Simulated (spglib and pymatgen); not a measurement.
## Ba2MgH6 in P-3m1

Space group P-3m1 (No. 164); a = b = 5.718 Å, c = 4.538 Å, α = β = 90.00°, γ = 120.00°

| atom | site | symmetry | x | y | z |
|---|---|---|---|---|---|
| Ba | 2d | 3m. | 0.6667 | 0.3333 | 0.2670 |
| Mg | 1a | -3m. | 0.0000 | 0.0000 | 0.0000 |
| H | 6i | .m. | 0.1704 | 0.3407 | 0.2247 |

In the conventional cell, repeated periodically, the Ba atom at (0.6667, 0.3333, 0.2670) of the first cell is removed; no atom relaxes.

Question: Give the symmetry of the changed crystal and its independent sites.

Answer: Trigonal, point group 3m (order 6, from 12), Pearson symbol hP8. Sites in one of the equivalent settings:

Space group P3m1 (No. 156); a = b = 5.718 Å, c = 4.538 Å, α = β = 90.00°, γ = 120.00°

| atom | site | symmetry | x | y | z |
|---|---|---|---|---|---|
| Ba | 1b | 3m. | 0.3333 | 0.6667 | 0.7330 |
| Mg | 1a | 3m. | 0.0000 | 0.0000 | 0.0000 |
| H | 3d | .m. | 0.3407 | 0.1704 | 0.7753 |
| H | 3d | .m. | 0.1704 | 0.3407 | 0.2247 |

Structure: Materials Project mp-643370, relaxed with DFT. By spglib and pymatgen, symprec 0.01 Å.
